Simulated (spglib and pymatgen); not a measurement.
Space group Pnnm (No. 58); a = 5.0637 Å, b = 5.8564 Å, c = 3.0997 Å, α = 90.00°, β = 90.00°, γ = 90.00°

| atom | site | symmetry | x | y | z |
|---|---|---|---|---|---|
| Co | 2a | ..2/m | 0.0000 | 0.0000 | 0.0000 |
| As | 4g | ..m | 0.1873 | 0.3653 | 0.0000 |

All As atoms are moved by 0.15 Å along [110], the rest is kept.

Q: Which space group has the crystal after this change?

A: Monoclinic, point group m (order 2, from 8), Pearson symbol mP6. Sites in one of the equivalent settings:

Space group Pm (No. 6); a = 5.064 Å, b = 3.100 Å, c = 5.856 Å, α = β = γ = 90.00°

```tsv
atom	site	symmetry	x	y	z
Co	1b	m	0.5000	0.5000	0.5000
Co	1a	m	0.0000	0.0000	0.0000
As	1b	m	0.7066	0.5000	0.1541
As	1b	m	0.3321	0.5000	0.8846
As	1a	m	0.2066	0.0000	0.3846
As	1a	m	0.8321	0.0000	0.6541
```

Structure: Materials Project mp-1018672, relaxed with DFT. Analysis: spglib and pymatgen, 0.01 Å.
